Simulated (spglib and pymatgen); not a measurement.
## NdMnFeGe$_{2}$ in I-4m2

Space group I-4m2 (No. 119); a = 3.9769 Å, b = 3.9769 Å, c = 10.9197 Å, α = 90.00°, β = 90.00°, γ = 90.00°

```json
[
 {"atom": "Nd", "site": "2a", "symmetry": "-4m2", "x": "0.0000", "y": "0.0000", "z": "0.0000"},
 {"atom": "Mn", "site": "2d", "symmetry": "-4m2", "x": "0.5000", "y": "0.0000", "z": "0.2500"},
 {"atom": "Fe", "site": "2c", "symmetry": "-4m2", "x": "0.0000", "y": "0.5000", "z": "0.2500"},
 {"atom": "Ge", "site": "4e", "symmetry": "2mm.", "x": "0.0000", "y": "0.0000", "z": "0.3771"}
]
```

**Question.** Generate every atomic position in the conventional cell.

**Answer.** 10 atoms, in fractional coordinates:

| atom | x | y | z |
|---|---|---|---|
| Nd | 0.0000 | 0.0000 | 0.0000 |
| Nd | 0.5000 | 0.5000 | 0.5000 |
| Mn | 0.0000 | 0.5000 | 0.7500 |
| Mn | 0.5000 | 0.0000 | 0.2500 |
| Fe | 0.0000 | 0.5000 | 0.2500 |
| Fe | 0.5000 | 0.0000 | 0.7500 |
| Ge | 0.0000 | 0.0000 | 0.3771 |
| Ge | 0.0000 | 0.0000 | 0.6229 |
| Ge | 0.5000 | 0.5000 | 0.1229 |
| Ge | 0.5000 | 0.5000 | 0.8771 |

Coordinates from mp-1220158 of the Materials Project (computed, not measured). (spglib and pymatgen; tolerance 0.01 Å.)
